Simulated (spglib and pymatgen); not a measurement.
Tb$_{5}$Mg$_{24}$: one structure

Space group I-43m (No. 217); a = 11.2349 Å, b = 11.2349 Å, c = 11.2349 Å, α = 90.00°, β = 90.00°, γ = 90.00°

```csv
atom,site,symmetry,x,y,z
Tb,2a,-43m,0.0000,0.0000,0.0000
Tb,8c,.3m,0.1885,0.1885,0.1885
Mg,24g,..m,0.1430,0.1430,0.4699
Mg,24g,..m,0.0893,0.0893,0.7203
```

Primitive lattice vectors (Å):
```
-5.6174   5.6174   5.6174
 5.6174  -5.6174   5.6174
 5.6174   5.6174  -5.6174
```

**Question.** Compute the reciprocal basis b1, b2, b3 (a_i·b_j = 2π δ_ij).

**Answer.** rows in 1/Å:
```
0.0000  0.5593  0.5593
0.5593  0.0000  0.5593
0.5593  0.5593  0.0000
```

Zone volume 0.3498 Å⁻³.

**Question.** How many irreducible k-points remain of a Γ-centred 6×6×6 mesh, with time reversal?

**Answer.** 16 of 216.

**Question.** Give a standard band path and its points in this reciprocal basis.

**Answer.** One answer among several that fit: the path of Hinuma et al. (seekpath, lattice type cI1): Γ–H, H–N, N–Γ, Γ–P, P–H, P–N.

```
point      k1       k2      k3
-----  ------  -------  ------
Γ      0.0000   0.0000  0.0000
H      0.5000  -0.5000  0.5000
N      0.0000   0.0000  0.5000
P      0.2500   0.2500  0.2500
```

Coordinates from mp-1192763 of the Materials Project (computed, not measured). Worked out with spglib and pymatgen to 0.01 Å.
